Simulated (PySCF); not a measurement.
Gas-phase reaction: 3 SnCl2 + 2 H2 ⇌ 2 SnHCl3 + SnH2

Energies from PySCF (xtb for GFN2), thermal terms from the rigid-rotor harmonic-oscillator model, ideal gas at 1 bar. † marks an energy on the PBE0/def2-TZVP geometry and frequencies; other levels use their own. MP2 freezes the core. All species are closed-shell singlets. Sn: scalar-relativistic def2 core potential, no spin-orbit coupling. SnHCl3, SnH2: computed as isolated molecules; such fragments, hydroxides, amides, oligomers or adducts are transient or little studied in the gas. MP2 isn't extrapolated to the basis-set limit; its ΔH°(298 K) is 120.0 kJ in def2-SVP and 191.6 kJ in def2-TZVPP. The harmonic model lacks anharmonicity and excited electronic states, which grow with temperature; levels with a mode under 35 cm⁻¹ are left out. Soft modes under 120 cm⁻¹ make the harmonic entropy rough for SnCl2, SnHCl3.

```csv
level,"ΔE electronic, kJ","ΔH°(298 K), kJ","ΔS°(298 K), J/K","ΔG°(600 K), kJ"
GFN2-xTB,440,436,-242,581
M06-2X/def2-TZVP†,177,180,-258,335
MP2/def2-SVP†,117,120,-258,275
MP2/def2-TZVPP†,188,192,-258,347
PBE/def2-TZVP†,231,234,-258,390
PBE0/def2-SVP†,171,174,-258,329
PBE0/def2-TZVP,182,185,-258,341
LDA/def2-TZVP†,160,163,-258,318
ωB97M-V/def2-TZVP†,168,171,-258,326
ωB97X-V/def2-TZVP†,148,151,-258,306
```
ΔH° is lowest at MP2/def2-SVP† and highest at GFN2-xTB. No reference value is set beside these.
